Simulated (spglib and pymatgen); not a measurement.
**VBiPbO$_{5}$ structure problem**

```cif
data_Bi2O10Pb2V2
_chemical_formula_sum 'V2 Bi2 Pb2 O10'
_space_group_name_H-M_alt 'P-1'
_space_group_IT_number 2
_space_group_name_Hall '-P 1'
_cell_length_a 5.70767
_cell_length_b 7.17263
_cell_length_c 7.21428
_cell_angle_alpha 106.857
_cell_angle_beta 112.148
_cell_angle_gamma 97.235
loop_
_space_group_symop_operation_xyz
  'x, y, z'
  '-x, -y, -z'
loop_
_atom_site_label
_atom_site_type_symbol
_atom_site_symmetry_multiplicity
_atom_site_Wyckoff_symbol
_atom_site_fract_x
_atom_site_fract_y
_atom_site_fract_z
_atom_site_occupancy
V1 V 2 i 0.34464 0.34802 0.65176 1
Bi1 Bi 2 i 0.08052 0.25514 0.03038 1
Pb1 Pb 2 i 0.68175 0.11467 0.31351 1
O1 O 2 i 0.24131 0.99852 0.01918 1
O2 O 2 i 0.13656 0.20731 0.71588 1
O3 O 2 i 0.16351 0.30837 0.38345 1
O4 O 2 i 0.54848 0.39599 0.19122 1
O5 O 2 i 0.39279 0.74736 0.31364 1
```

Task: Treat the ions as point charges V +5, Bi +3, Pb +2, O -2: what are the Madelung potentials and the lattice sum per formula unit?

Result: Ewald energy -318.90 eV per VBiPbO5 (-30769 kJ/mol). Potentials: V (2i) -51.93 V, Bi (2i) -30.52 V, Pb (2i) -21.70 V, O (2i at 0.241, 0.999, 0.019) 16.31 V, O (2i at 0.137, 0.207, 0.716) 25.94 V, O (2i at 0.164, 0.308, 0.383) 26.60 V, O (2i at 0.548, 0.396, 0.191) 26.50 V, O (2i at 0.393, 0.747, 0.314) 26.23 V (zero of potential: the cell average). This is the point-charge term alone, without repulsion, polarisation or covalency.

Structure: Materials Project mp-23642, relaxed with DFT. Analysis: spglib and pymatgen, 0.01 Å.
